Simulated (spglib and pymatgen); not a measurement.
# Rb2V3O8: a form to analyse

This cell was written in a non-standard basis with a shifted origin.

```xyz
26
Lattice="0.0000 8.9022 0.0000 8.9022 8.9022 5.5963 0.0000 0.0000 -5.5963" Properties=species:S:1:pos:R:3 pbc="T T T"
O      1.3965    10.1064    -2.8282
O      5.3008    12.0200     0.5079
O      7.8383     9.1480     2.7682
O      6.8799    11.6084     2.7682
O      8.5893    10.8574     0.5827
O      3.3872     8.1157    -2.8282
O      7.4267     7.5689     0.5079
O      8.5893    15.3085     2.7969
O      0.8497     5.2437     0.5079
O      0.4381     3.6646    -2.8282
O      2.9756     9.6948     0.5079
O      2.4288     5.6553    -2.8282
O      4.1382     6.4063     0.5827
O      4.1382    10.8574    -2.7995
O      5.8476     7.1573     2.7682
O      4.8892    13.5991     2.7682
Rb     1.1912     7.9104    -0.7847
Rb     7.0852    13.8044    -0.7847
Rb     2.6341     3.4593    -0.7847
Rb     5.6423     9.3533    -0.7847
V      5.3310    12.0502     2.1539
V      0.8799     5.2135    -3.4424
V      2.9454     9.6646    -3.4424
V      8.5893    10.8574     2.2010
V      7.3965     7.5991     2.1539
V      4.1382     6.4063     2.2010
```

Question: Reduce this cell to its standard setting and name the space group.

Answer: Tetragonal, point group 4mm, Pearson symbol tP26; the primitive cell holds 26 atoms. Sites, in one of the equivalent choices of origin:

Space group P4bm (No. 100); a = 8.902 Å, b = 8.902 Å, c = 5.596 Å, α = 90.00°, β = 90.00°, γ = 90.00°

```
atom  site  symmetry       x       y       z
----  ----  --------  ------  ------  ------
Rb      4c       ..m  0.3310  0.1690  0.0010
V       4c       ..m  0.1340  0.3660  0.5261
V       2a       4..  0.0000  0.0000  0.5345
O       2a       4..  0.0000  0.0000  0.2453
O       8d         1  0.0844  0.1920  0.6358
O       2b      2.mm  0.0000  0.5000  0.6410
O       4c       ..m  0.1306  0.3694  0.2320
```

The structure is the DFT-relaxed one (GGA, GGA+U or r2SCAN) of Materials Project entry mp-510519. Analysis: spglib and pymatgen, 0.01 Å.
